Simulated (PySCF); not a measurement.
Gas-phase reaction: 4 (CH3)3SiH = i-Si4H10 + 6 CH3 + 3 C2H4

Energies from PySCF, thermal terms from the rigid-rotor harmonic-oscillator model, ideal gas at 1 bar. † marks an energy on the PBE0/def2-TZVP geometry and frequencies; other levels use their own. 6-31G* has spherical d functions here. Open shells (unrestricted): CH3 (multiplicity 2); the rest are closed-shell singlets.

HF/6-31G* gives ΔH°(298 K) = 1304 kJ.

Q: What do HF/def2-TZVP†, ωB97M-V/def2-TZVP†, ωB97X-V/def2-TZVP† give?

A: HF/def2-TZVP†: 1276 kJ; ωB97M-V/def2-TZVP†: 1827 kJ; ωB97X-V/def2-TZVP†: 1820 kJ. For scale, ΔH°(298 K) is 1304 kJ at this level, 1827 kJ at ωB97M-V/def2-TZVP†, and runs from 1276 to 2102 kJ over the 17 levels computed († marks an energy on the PBE0/def2-TZVP geometry).
